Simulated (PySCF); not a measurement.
C4H5BO2, SMILES C=CB1OC=CO1.

The structure is a stationary point at PBE-D3(BJ)/def2-SVP. This is a generated structure with no PubChem entry under its InChIKey; it may be hypothetical. The values are those of a single conformer.

Calculation: PBE-D3(BJ)/def2-SVP in PySCF.

Frequencies are harmonic and unscaled.

Computed vibrational spectrum:
```json
[
 {"mode": "1", "ν (cm⁻¹)": "90", "IR (km/mol)": "1.0", "moving atoms (share of kinetic energy)": "C 49 %, H 27 %, O 17 %"},
 {"mode": "2", "ν (cm⁻¹)": "157", "IR (km/mol)": "1.1", "moving atoms (share of kinetic energy)": "C 45 %, H 24 %, O 22 %, B 9 %"},
 {"mode": "3", "ν (cm⁻¹)": "215", "IR (km/mol)": "3.4", "moving atoms (share of kinetic energy)": "H 38 %, C 27 %, O 23 %, B 12 %"},
 {"mode": "4", "ν (cm⁻¹)": "403", "IR (km/mol)": "0.7", "moving atoms (share of kinetic energy)": "C 52 %, O 27 %, H 15 %"},
 {"mode": "5", "ν (cm⁻¹)": "486", "IR (km/mol)": "0.0", "moving atoms (share of kinetic energy)": "H 49 %, C 21 %, O 21 %, B 9 %"},
 {"mode": "6", "ν (cm⁻¹)": "580", "IR (km/mol)": "0.0", "moving atoms (share of kinetic energy)": "C 48 %, O 27 %, H 26 %"},
 {"mode": "7", "ν (cm⁻¹)": "587", "IR (km/mol)": "1.3", "moving atoms (share of kinetic energy)": "C 59 %, H 19 %, O 18 %"},
 {"mode": "8", "ν (cm⁻¹)": "715", "IR (km/mol)": "73.7", "moving atoms (share of kinetic energy)": "B 43 %, H 39 %, C 12 %"},
 {"mode": "9", "ν (cm⁻¹)": "734", "IR (km/mol)": "6.0", "moving atoms (share of kinetic energy)": "H 56 %, C 19 %, B 16 %, O 9 %"},
 {"mode": "10", "ν (cm⁻¹)": "801", "IR (km/mol)": "0.0", "moving atoms (share of kinetic energy)": "H 67 %, C 33 %"},
 {"mode": "11", "ν (cm⁻¹)": "818", "IR (km/mol)": "1.4", "moving atoms (share of kinetic energy)": "O 80 %, H 11 %"},
 {"mode": "12", "ν (cm⁻¹)": "873", "IR (km/mol)": "13.9", "moving atoms (share of kinetic energy)": "C 53 %, O 39 %"},
 {"mode": "13", "ν (cm⁻¹)": "948", "IR (km/mol)": "27.1", "moving atoms (share of kinetic energy)": "H 72 %, C 28 %"},
 {"mode": "14", "ν (cm⁻¹)": "974", "IR (km/mol)": "9.4", "moving atoms (share of kinetic energy)": "H 77 %, C 15 %"},
 {"mode": "15", "ν (cm⁻¹)": "1013", "IR (km/mol)": "12.6", "moving atoms (share of kinetic energy)": "H 92 %"},
 {"mode": "16", "ν (cm⁻¹)": "1080", "IR (km/mol)": "25.2", "moving atoms (share of kinetic energy)": "C 36 %, O 36 %, H 28 %"},
 {"mode": "17", "ν (cm⁻¹)": "1085", "IR (km/mol)": "10.5", "moving atoms (share of kinetic energy)": "H 57 %, C 26 %, O 16 %"},
 {"mode": "18", "ν (cm⁻¹)": "1141", "IR (km/mol)": "30.1", "moving atoms (share of kinetic energy)": "B 44 %, H 23 %, O 18 %, C 15 %"},
 {"mode": "19", "ν (cm⁻¹)": "1168", "IR (km/mol)": "57.4", "moving atoms (share of kinetic energy)": "H 33 %, O 32 %, C 29 %"},
 {"mode": "20", "ν (cm⁻¹)": "1228", "IR (km/mol)": "35.4", "moving atoms (share of kinetic energy)": "H 68 %, C 16 %, B 13 %"},
 {"mode": "21", "ν (cm⁻¹)": "1315", "IR (km/mol)": "85.4", "moving atoms (share of kinetic energy)": "H 38 %, B 36 %, C 19 %"},
 {"mode": "22", "ν (cm⁻¹)": "1340", "IR (km/mol)": "25.8", "moving atoms (share of kinetic energy)": "H 39 %, C 28 %, B 22 %, O 11 %"},
 {"mode": "23", "ν (cm⁻¹)": "1409", "IR (km/mol)": "91.2", "moving atoms (share of kinetic energy)": "H 57 %, B 24 %, C 17 %"},
 {"mode": "24", "ν (cm⁻¹)": "1592", "IR (km/mol)": "0.6", "moving atoms (share of kinetic energy)": "C 87 %, H 12 %"},
 {"mode": "25", "ν (cm⁻¹)": "1641", "IR (km/mol)": "19.9", "moving atoms (share of kinetic energy)": "C 85 %, H 11 %"},
 {"mode": "26", "ν (cm⁻¹)": "3060", "IR (km/mol)": "8.6", "moving atoms (share of kinetic energy)": "H 95 %"},
 {"mode": "27", "ν (cm⁻¹)": "3084", "IR (km/mol)": "4.7", "moving atoms (share of kinetic energy)": "H 92 %, C 8 %"},
 {"mode": "28", "ν (cm⁻¹)": "3155", "IR (km/mol)": "7.4", "moving atoms (share of kinetic energy)": "H 89 %, C 11 %"},
 {"mode": "29", "ν (cm⁻¹)": "3194", "IR (km/mol)": "1.8", "moving atoms (share of kinetic energy)": "H 92 %, C 8 %"},
 {"mode": "30", "ν (cm⁻¹)": "3218", "IR (km/mol)": "2.4", "moving atoms (share of kinetic energy)": "H 90 %, C 10 %"}
]
```
